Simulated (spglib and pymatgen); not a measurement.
## Pr₆Ge₃S₁₄ in P3

Space group P3 (No. 143); a = b = 10.330 Å, c = 5.815 Å, α = β = 90.00°, γ = 120.00°

| atom | site | symmetry | x | y | z |
|---|---|---|---|---|---|
| Pr | 3d | 1 | 0.3091 | 0.1005 | 0.7566 |
| Pr | 3d | 1 | 0.0255 | 0.5663 | 0.2480 |
| Ge | 1a | 3.. | 0.0000 | 0.0000 | 0.1729 |
| Ge | 1b | 3.. | 0.3333 | 0.6667 | 0.6638 |
| Ge | 1c | 3.. | 0.6667 | 0.3333 | 0.5133 |
| S | 3d | 1 | 0.1467 | 0.2251 | 0.0193 |
| S | 3d | 1 | 0.1865 | 0.4413 | 0.5129 |
| S | 1a | 3.. | 0.0000 | 0.0000 | 0.5470 |
| S | 1b | 3.. | 0.3333 | 0.6667 | 0.0389 |
| S | 3d | 1 | 0.4138 | 0.1703 | 0.2747 |
| S | 3d | 1 | 0.5785 | 0.0779 | 0.7622 |

Question: Expand the sites to the full conventional cell.

Answer: 23 atoms, in fractional coordinates:

| atom | x | y | z |
|---|---|---|---|
| Pr | 0.3091 | 0.1005 | 0.7566 |
| Pr | 0.7914 | 0.6909 | 0.7566 |
| Pr | 0.8995 | 0.2086 | 0.7566 |
| Pr | 0.0255 | 0.5663 | 0.2480 |
| Pr | 0.4337 | 0.4592 | 0.2480 |
| Pr | 0.5408 | 0.9745 | 0.2480 |
| Ge | 0.0000 | 0.0000 | 0.1729 |
| Ge | 0.3333 | 0.6667 | 0.6638 |
| Ge | 0.6667 | 0.3333 | 0.5133 |
| S | 0.0784 | 0.8533 | 0.0193 |
| S | 0.1467 | 0.2251 | 0.0193 |
| S | 0.7749 | 0.9216 | 0.0193 |
| S | 0.1865 | 0.4413 | 0.5129 |
| S | 0.2548 | 0.8135 | 0.5129 |
| S | 0.5587 | 0.7452 | 0.5129 |
| S | 0.0000 | 0.0000 | 0.5470 |
| S | 0.3333 | 0.6667 | 0.0389 |
| S | 0.4138 | 0.1703 | 0.2747 |
| S | 0.7565 | 0.5862 | 0.2747 |
| S | 0.8297 | 0.2435 | 0.2747 |
| S | 0.4994 | 0.4215 | 0.7622 |
| S | 0.5785 | 0.0779 | 0.7622 |
| S | 0.9221 | 0.5006 | 0.7622 |

Coordinates from mp-1219880 of the Materials Project (computed, not measured). By spglib and pymatgen, symprec 0.01 Å.
